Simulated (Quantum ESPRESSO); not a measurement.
**Quantum ESPRESSO run on GaN (P6_3mc, 4 atoms in the cell): self-consistent single point**

Method: PBE, PseudoDojo standard norm-conserving (PBE) pseudopotentials (plane waves; Quantum ESPRESSO).

Input:

```fortran
&control
 calculation = 'scf',
 prefix = 'gan',
 outdir = './out',
 pseudo_dir = './',
 tprnfor = .true.,
 tstress = .true.,
/
&system
 ibrav = 4,
 A = 3.1203680247,
 C = 5.0807240000,
 nat = 4,
 ntyp = 2,
 ecutwfc = 85,
 occupations = 'fixed',
 nbnd = 26,
/
&electrons
 conv_thr = 1.0d-9,
/
ATOMIC_SPECIES
Ga    69.7230  Ga.upf
N     14.0070  N.upf
ATOMIC_POSITIONS angstrom
Ga    1.5601840124    0.9007726595    2.5356877339
Ga    0.0000000000    1.8015453190    5.0760497339
N     1.5601840124    0.9007726595    4.4503077661
N     0.0000000000    1.8015453190    1.9099457661
K_POINTS automatic
10 10 5  0 0 0
```

The program printed (abridged):

```
     G-vector sticks info
     --------------------
     sticks:   dense  smooth     PW     G-vecs:    dense   smooth      PW
     Sum         817     817    241                30585    30585    4735

     bravais-lattice index     =            4
     lattice parameter (alat)  =       5.8966  a.u.
     unit-cell volume          =     289.1109 (a.u.)^3
     number of atoms/cell      =            4
     number of atomic types    =            2
     number of electrons       =        36.00
     number of Kohn-Sham states=           26
     kinetic-energy cutoff     =      85.0000  Ry
     charge density cutoff     =     340.0000  Ry
     scf convergence threshold =      1.0E-09
     mixing beta               =       0.7000
     number of iterations used =            8  plain     mixing
     Exchange-correlation= PBE
                           (   1   4   3   4   0   0   0)

     crystal axes: (cart. coord. in units of alat)
               a(1) = (   1.000000   0.000000   0.000000 )
               a(2) = (  -0.500000   0.866025   0.000000 )
               a(3) = (   0.000000   0.000000   1.628245 )

     reciprocal axes: (cart. coord. in units 2 pi/alat)
               b(1) = (  1.000000  0.577350 -0.000000 )
               b(2) = (  0.000000  1.154701  0.000000 )
               b(3) = (  0.000000 -0.000000  0.614158 )

     ./Ga.upf
     Pseudo is Norm-conserving + core correction, Zval = 13.0
     Using radial grid of 1902 points,  6 beta functions with:

     ./N.upf
     Pseudo is Norm-conserving + core correction, Zval =  5.0
     Using radial grid of 1058 points,  4 beta functions with:

     atomic species   valence    mass     pseudopotential
     Ga               13.00    69.72300     Ga( 1.00)
     N                 5.00    14.00700     N ( 1.00)

     12 Sym. Ops. (no inversion) found ( 6 have fractional translation)

   Cartesian axes

     site n.     atom                  positions (alat units)
         1        Ga     tau(   1) = (   0.5000000   0.2886751   0.8126246  )
         2        Ga     tau(   2) = (   0.0000000   0.5773503   1.6267471  )
         3        N      tau(   3) = (   0.5000000   0.2886751   1.4262125  )
         4        N      tau(   4) = (   0.0000000   0.5773503   0.6120899  )

     number of k points=    42
                       cart. coord. in units 2pi/alat
        k(    1) = (   0.0000000   0.0000000   0.0000000), wk =   0.0040000
        k(    2) = (   0.0000000   0.0000000   0.1228316), wk =   0.0080000
        k(    3) = (   0.0000000   0.0000000   0.2456633), wk =   0.0080000
   [... 39 lines left out ...]

     Dense  grid:    30585 G-vectors     FFT dimensions: (  36,  36,  60)

     Initial potential from superposition of free atoms

     starting charge      35.9946, renormalised to      36.0000

     Self-consistent Calculation

     iteration #  1     ecut=    85.00 Ry     beta= 0.70
     Davidson diagonalization with overlap
     ethr =  1.00E-02,  avg # of iterations =  4.4

     total energy              =    -347.02589593 Ry
     estimated scf accuracy    <       1.06756182 Ry

     iteration #  2     ecut=    85.00 Ry     beta= 0.70
     Davidson diagonalization with overlap
     ethr =  2.97E-03,  avg # of iterations =  2.0

     total energy              =    -347.33963347 Ry
     estimated scf accuracy    <       0.89384292 Ry

     iteration #  3     ecut=    85.00 Ry     beta= 0.70
     Davidson diagonalization with overlap
     ethr =  2.48E-03,  avg # of iterations =  2.0

     negative rho (up, down):  1.549E-06 0.000E+00

     total energy              =    -347.50255260 Ry
     estimated scf accuracy    <       0.00418599 Ry

   [... 6 blocks of this kind left out ...]

     iteration # 10     ecut=    85.00 Ry     beta= 0.70
     Davidson diagonalization with overlap
     ethr =  1.11E-11,  avg # of iterations =  3.0

     total energy              =    -347.50421205 Ry
     estimated scf accuracy    <          4.8E-09 Ry

     iteration # 11     ecut=    85.00 Ry     beta= 0.70
     Davidson diagonalization with overlap
     ethr =  1.11E-11,  avg # of iterations =  2.0

     End of self-consistent calculation

          k = 0.0000 0.0000 0.0000 (  3827 PWs)   bands (ev):

    -4.8088  -3.7388  -1.9348  -1.9240  -1.9240  -1.8528  -1.8528  -1.6240
    -1.6240  -1.5074  -1.5074  -0.2100   4.2428  10.5984  10.5984  11.6661
    11.7084  11.7084  14.0934  16.4278  21.2869  22.0301  22.0301  22.9304
    23.9486  23.9486

          k = 0.0000 0.0000 0.1228 (  3832 PWs)   bands (ev):

    -4.6813  -3.7975  -1.9216  -1.9216  -1.9038  -1.8636  -1.8636  -1.6088
    -1.6088  -1.5149  -1.5149  -0.6528   5.0398  10.6192  10.6998  10.6998
    11.5980  11.5980  14.9344  16.5025  21.0137  22.0220  22.0730  22.0730
    23.5639  23.5639

   [... 40 blocks of this kind left out ...]

     highest occupied, lowest unoccupied level (ev):    11.7084   14.0934

!    total energy              =    -347.50421205 Ry
     estimated scf accuracy    <          5.5E-11 Ry

     The total energy is the sum of the following terms:
     one-electron contribution =     -97.78545492 Ry
     hartree contribution      =      85.04363909 Ry
     xc contribution           =     -96.46420688 Ry
     ewald contribution        =    -238.29818934 Ry

     convergence has been achieved in  11 iterations

     Forces acting on atoms (cartesian axes, Ry/au):

     atom    1 type  1   force =    -0.00000000   -0.00000000    0.00079169
     atom    2 type  1   force =     0.00000000   -0.00000000    0.00079169
     atom    3 type  2   force =    -0.00000000   -0.00000000   -0.00079169
     atom    4 type  2   force =     0.00000000    0.00000000   -0.00079169

     Total force =     0.001583     Total SCF correction =     0.000006

          total   stress  (Ry/bohr**3)                   (kbar)     P=      200.01
   0.00136021  -0.00000000   0.00000000          200.09       -0.00        0.00
  -0.00000000   0.00136021  -0.00000000           -0.00      200.09       -0.00
   0.00000000  -0.00000000   0.00135846            0.00       -0.00      199.84

   JOB DONE.
```

The run converged in 11 iterations.

The starting cell comes from a database of computed structures (which also holds hypothetical and non-ambient phases and stackings), without a prior relaxation at this level. Its lattice was rescaled by a random factor within 2.5 % of one. With a pressure of about 20 GPa the cell is away from its equilibrium volume at this level.

Cost on one core of a shared machine: roughly 2 min.
